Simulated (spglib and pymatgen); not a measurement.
# Na2MgVF7: one structure

Space group Imma (No. 74); a = 7.321 Å, b = 10.451 Å, c = 7.558 Å, α = β = γ = 90.00°

```
atom  site  symmetry       x       y       z
----  ----  --------  ------  ------  ------
Na      4a     2/m..  0.0000  0.0000  0.0000
Na      4d     .2/m.  0.2500  0.2500  0.7500
Mg      4c     .2/m.  0.2500  0.2500  0.2500
V       4b     2/m..  0.0000  0.0000  0.5000
F       8h       m..  0.0000  0.0933  0.7305
F      16j         1  0.3006  0.1165  0.0657
F       4e       mm2  0.0000  0.2500  0.1597
```

Q: List the spots of the zero-order Laue zone for the beam along [110].

A: one of each Friedel pair, out to 0.72 1/Å (kinematic intensities, thin crystal, no double diffraction; above 0.5 % of the strongest):

```
hkl      g (1/Å)  d (Å)  I (%)
-------  -------  -----  -----
002        0.265  3.779    7.7
1 -1 2     0.313  3.197    0.8
1 -1 -2    0.313  3.197    0.8
2 -2 0     0.334  2.998    100
2 -2 2     0.426  2.349    0.7
2 -2 -2    0.426  2.349    0.7
004        0.529  1.890     61
1 -1 4     0.555  1.802    6.1
1 -1 -4    0.555  1.802    6.1
3 -3 2     0.566  1.767    3.0
3 -3 -2    0.566  1.767    3.0
2 -2 4     0.626  1.599     52
2 -2 -4    0.626  1.599     52
4 -4 0     0.667  1.499     15
4 -4 2     0.718  1.393    1.3
4 -4 -2    0.718  1.393    1.3
```

Structure: Materials Project mp-1210449, relaxed with DFT. Analysis: spglib and pymatgen, 0.01 Å.
